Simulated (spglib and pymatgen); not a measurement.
Space group Pnma (No. 62); a = 5.380 Å, b = 7.492 Å, c = 5.256 Å, α = β = γ = 90.00°

```tsv
atom	site	symmetry	x	y	z
Sm	4c	.m.	0.0541	0.2500	0.9881
Co	4b	-1	0.0000	0.0000	0.5000
O	4c	.m.	0.4857	0.2500	0.0802
O	8d	1	0.2070	0.5421	0.2049
```

**Question.** With the formal charges Sm +3, Co +3, O -2, give the electrostatic site potentials and the Ewald energy per formula unit.

**Answer.** Ewald energy -171.48 eV per SmCoO3 (-16545 kJ/mol). Potentials: Sm (4c) -29.80 V, Co (4b) -37.83 V, O (4c) 23.47 V, O (8d) 23.28 V (zero of potential: the cell average). This is the point-charge term alone, without repulsion, polarisation or covalency.

The structure is the DFT-relaxed one (GGA, GGA+U or r2SCAN) of Materials Project entry mp-20016. (spglib and pymatgen; tolerance 0.01 Å.)
